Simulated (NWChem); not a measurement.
# CH4ClGaO; SMILES [Ga]([CH3])([OH])[Cl]

```xyz
8

Ga    -0.1002    -0.4292    -0.0522
Cl     0.1855     1.6585    -0.5409
C      1.3452    -1.7224    -0.0015
H      1.8264    -1.7860    -0.9884
H      0.9573    -2.7113     0.2786
H      2.1053    -1.4083     0.7286
O     -1.7850    -0.8684     0.3025
H     -2.4079    -0.1363     0.2430
```
Atoms are numbered in this order, from 1.

Results from NWChem. Pople sets run with spherical d functions. The geometry was optimised at PBE0/def2-SVP. B3LYP is NWChem's, with the RPA form of VWN correlation. GIAO values for the isolated, static molecule; σ is the absolute isotropic shielding, δ = σ(reference) − σ with the isolated reference molecule computed at the same levels (13C: tetramethylsilane, 1H: tetramethylsilane, 17O: water).

| level | σ Ga1 (ppm) | σ Cl2 (ppm) | δ C3 (ppm) | δ H4 (rotor mean) (ppm) | δ O7 (ppm) | δ H8 (ppm) |
|---|---|---|---|---|---|---|
| B3LYP/6-311G** | 1316.3 | 864.8 | -5.4 | 0.42 | 122.3 | 2.70 |
| Hartree-Fock/6-31G* | 1696.4 | 1016.1 | -7.9 | 0.16 | 50.8 | 1.91 |
| PBE0/pcSseg-1 | 1331.7 | 893.3 | -6.7 | 0.42 | 100.6 | 2.65 |
